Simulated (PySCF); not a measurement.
Gas-phase reaction: GaCl₃ + 3 ICl = GaI₃ + 3 Cl₂

Energies from PySCF, thermal terms from the rigid-rotor harmonic-oscillator model, ideal gas at 1 bar. † marks an energy on the PBE0/def2-TZVP geometry and frequencies. CCSD(T) freezes the core. All species are closed-shell singlets. B3LYP is the form with VWN-RPA correlation. I: scalar-relativistic def2 core potential, no spin-orbit coupling. Ga: all electrons, no relativistic terms. CCSD(T) isn't extrapolated to the basis-set limit; its ΔH°(298 K) is 253.3 kJ in def2-SVP and 238.0 kJ in def2-TZVPP. The harmonic model lacks anharmonicity and excited electronic states, which grow with temperature; levels with a mode under 35 cm⁻¹ are left out. Soft modes under 120 cm⁻¹ make the harmonic entropy rough for GaI₃.

ΔH° and ΔS° at 298 K: B3LYP/def2-TZVP† 249 kJ, -14 J/K; BLYP/def2-TZVP† 244 kJ, -14 J/K; CCSD(T)/def2-SVP† 253 kJ, -14 J/K.

Task: With the heat capacities included, give log10 K (1 bar) at 500, 800, 1400, 1600, 2000 K from B3LYP/def2-TZVP†, BLYP/def2-TZVP†, CCSD(T)/def2-SVP†.

Result: 
```tsv
T (K)	B3LYP/def2-TZVP†	BLYP/def2-TZVP†	CCSD(T)/def2-SVP†
500	-26.7	-26.2	-27.2
800	-17.0	-16.6	-17.2
1400	-10.0	-9.8	-10.2
1600	-8.8	-8.7	-9.0
2000	-7.2	-7.1	-7.3
```
